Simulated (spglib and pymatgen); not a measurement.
**KH3O2 structure problem**

```yaml
crystal:
  lattice:
    - [5.78099, 0.00000, 0.00000]
    - [0.00000, 5.69184, 0.00000]
    - [-2.66583, 0.00000, 7.41039]
  atoms:
    - { symbol: K, position: [0.69960, 0.75509, 0.42339] }
    - { symbol: K, position: [0.30040, 0.24491, 0.57661] }
    - { symbol: K, position: [0.30040, 0.25509, 0.07661] }
    - { symbol: K, position: [0.69960, 0.74491, 0.92339] }
    - { symbol: H, position: [0.98655, 0.97546, 0.24677] }
    - { symbol: H, position: [0.01345, 0.02454, 0.75323] }
    - { symbol: H, position: [0.01345, 0.47546, 0.25323] }
    - { symbol: H, position: [0.98655, 0.52454, 0.74677] }
    - { symbol: H, position: [0.22925, 0.71063, 0.15392] }
    - { symbol: H, position: [0.77075, 0.28937, 0.84608] }
    - { symbol: H, position: [0.77075, 0.21063, 0.34608] }
    - { symbol: H, position: [0.22925, 0.78937, 0.65392] }
    - { symbol: H, position: [0.22904, 0.70309, 0.45853] }
    - { symbol: H, position: [0.77096, 0.29691, 0.54147] }
    - { symbol: H, position: [0.77096, 0.20309, 0.04147] }
    - { symbol: H, position: [0.22904, 0.79691, 0.95853] }
    - { symbol: O, position: [0.65688, 0.24386, 0.91483] }
    - { symbol: O, position: [0.34312, 0.75614, 0.08517] }
    - { symbol: O, position: [0.34312, 0.74386, 0.58517] }
    - { symbol: O, position: [0.65688, 0.25614, 0.41483] }
    - { symbol: O, position: [0.94450, 0.14157, 0.23740] }
    - { symbol: O, position: [0.05550, 0.85843, 0.76260] }
    - { symbol: O, position: [0.05550, 0.64157, 0.26260] }
    - { symbol: O, position: [0.94450, 0.35843, 0.73740] }
```

### Question
Write the same structure as an XYZ file.

### Answer

```xyz
24
Lattice="5.7810 0.0000 0.0000 0.0000 5.6918 0.0000 -2.6658 0.0000 7.4104" Properties=species:S:1:pos:R:3 pbc="T T T"
K      2.9157     4.2979     3.1375
K      0.1995     1.3940     4.2729
K      1.5324     1.4519     0.5677
K      1.5828     4.2399     6.8427
H      5.0454     5.5522     1.8287
H     -1.9302     0.1397     5.5817
H     -0.5973     2.7062     1.8765
H      3.7125     2.9856     5.5339
H      0.9150     4.0448     1.1406
H      2.2002     1.6470     6.2698
H      3.5331     1.1989     2.5646
H     -0.4179     4.4930     4.8458
H      0.1017     4.0019     3.3979
H      3.0134     1.6900     4.0125
H      4.3464     1.1560     0.3073
H     -1.2312     4.5359     7.1031
O      1.3586     1.3880     6.7792
O      1.7565     4.3038     0.6311
O      0.4236     4.2339     4.3363
O      2.6916     1.4579     3.0741
O      4.8273     0.8058     1.7592
O     -1.7121     4.8860     5.6512
O     -0.3792     3.6517     1.9460
O      3.4944     2.0401     5.4644
```

The structure is the DFT-relaxed one (GGA, GGA+U or r2SCAN) of Materials Project entry mp-28263. By spglib and pymatgen, symprec 0.01 Å.
